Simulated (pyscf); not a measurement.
Thermochemistry of product channels of CH₄ (SMILES C) + CH₂ (SMILES [CH2]) [triplet] on the triplet surface, in kcal/mol, from ωB97M-D3(BJ)/def2-TZVP energies (ideal gas, 1 atm, RRHO with modes under 100 cm⁻¹ raised to 100, one conformer, R ln 2 for rigid chiral ones). PySCF, gas phase, ωB97X-D3(BJ)/def2-SVP geometries.

| products | ΔE | ΔH(298 K) | ΔG(298 K) | ΔG(600 K) |
|---|---|---|---|---|
| CH₃• (SMILES [CH3]) + CH₃• (SMILES [CH3]) | -4.3 | -5.8 | -6.4 | -7.3 |
| :HC–CH₃ (SMILES [CH]C) [triplet] + H₂ (SMILES [H][H]) | … | +8.8 | +8.8 | … |
| •H₂C–CH₃ (SMILES [CH2]C) + H• (SMILES [H]) | +6.0 | +4.1 | +4.9 | … |

Task: Fill in the missing entries.

Result: 
- :HC–CH₃ (SMILES [CH]C) [triplet] + H₂ (SMILES [H][H]), ΔE: +11.6
- :HC–CH₃ (SMILES [CH]C) [triplet] + H₂ (SMILES [H][H]), ΔG(600 K): +8.6
- •H₂C–CH₃ (SMILES [CH2]C) + H• (SMILES [H]), ΔG(600 K): +5.4

These are energies of the channels, which say nothing of barriers. :HC–CH₃ [triplet] lies 73.1 kcal/mol over its isomer H₂C=CH₂, and others may lie lower still (electronic energy, ωB97M-D3(BJ)).
